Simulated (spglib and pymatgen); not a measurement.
This cell was written in a non-standard basis with a shifted origin.

```yaml
crystal:
  lattice:
    - [-1.60560, 4.66362, -2.09138]
    - [-2.79671, 2.02073, -2.80717]
    - [-3.02325, 0.45756, 3.34135]
  atoms:
    - { symbol: Cr, position: [0.50519, 0.82657, 0.66431] }
    - { symbol: Cr, position: [0.00519, 0.82657, 0.16431] }
    - { symbol: O, position: [0.50519, 0.11954, 0.97449] }
    - { symbol: O, position: [0.00519, 0.53360, 0.47449] }
    - { symbol: O, position: [0.00519, 0.11954, 0.85413] }
    - { symbol: O, position: [0.50519, 0.53360, 0.35413] }
```

**Question.** Determine the space group and list the independent atoms.

**Answer.** Orthorhombic, point group mmm, Pearson symbol oP6; the primitive cell holds 6 atoms. Sites, in one of the equivalent choices of origin:

Space group Pnnm (No. 58); a = 4.448 Å, b = 4.529 Å, c = 2.986 Å, α = β = γ = 90.00°

```json
[
 {"atom": "Cr", "site": "2a", "symmetry": "..2/m", "x": "0.0000", "y": "0.0000", "z": "0.0000"},
 {"atom": "O", "site": "4g", "symmetry": "..m", "x": "0.2930", "y": "0.3102", "z": "0.0000"}
]
```

Coordinates from mp-21395 of the Materials Project (computed, not measured). Analysis: spglib and pymatgen, 0.01 Å.
